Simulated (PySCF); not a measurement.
Gas-phase reaction: 3 HBr + 3 GaBr = 2 GaBr₃ + GaH₃

Computed with PySCF and rigid-rotor harmonic-oscillator thermochemistry at 1 bar. † marks an energy on the PBE0/def2-TZVP geometry and frequencies; other levels use their own. All species are closed-shell singlets. Br, Ga: all electrons, no relativistic terms. GaH₃: computed as isolated molecules; such fragments, hydroxides, amides, oligomers or adducts are transient or little studied in the gas.

```
level              ΔH°(298 K), kJ
-----------------  --------------
BLYP/def2-TZVP†              -167
M06-2X/def2-TZVP†            -345
PBE/def2-SVP                 -271
PBE0/def2-SVP†                  ?
r2SCAN/def2-TZVP†               ?
```

Question: Complete the blanks.

Answer: 
- PBE0/def2-SVP†, ΔH°(298 K), kJ: -317
- r2SCAN/def2-TZVP†, ΔH°(298 K), kJ: -350
